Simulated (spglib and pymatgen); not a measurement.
A powder of TbMg3 is hexagonal.

Simulated powder pattern, Cu Kα, λ = 1.54184 Å (kinematic, ideal powder, no thermal factors, no anomalous dispersion; the 18 strongest lines at most, above 1 %, up to 2θ = 90°):

```csv
2θ (°),I/Imax (%)
15.32,36
23.08,95
26.70,44
30.93,24
34.72,24
35.58,100
44.33,23
45.04,32
47.15,9.7
47.17,15
55.01,19
55.67,9.1
59.87,9.5
60.44,14
62.79,19
66.71,21
67.25,15
69.48,8.9
```

Task: What lattice and cell parameters give these lines?

Result: Centring P, a = b = 6.677 Å, c = 5.168 Å, α = β = 90.00°, γ = 120.00°. Lines: 15.32° (1 0 -1 0), 23.08° (1 0 -1 1), 26.70° (1 1 -2 0), 30.93° (2 0 -2 0), 34.72° (0002), 35.58° (2 0 -2 1), 44.33° (1 1 -2 2), 45.04° (2 1 -3 1), 47.15° (3 0 -3 0), 47.17° (2 0 -2 2), 55.01° (2 2 -4 0), 55.67° (1 0 -1 3), 59.87° (3 0 -3 2), 60.44° (3 1 -4 1), 62.79° (2 0 -2 3), 66.71° (2 2 -4 2), 67.25° (4 0 -4 1), 69.48° (2 1 -3 3). The structure behind the pattern has space group P6₃/mmc (No. 194); the lines alone need not fix it.

Structure: Materials Project mp-1187361, relaxed with DFT. (spglib and pymatgen; tolerance 0.01 Å.)
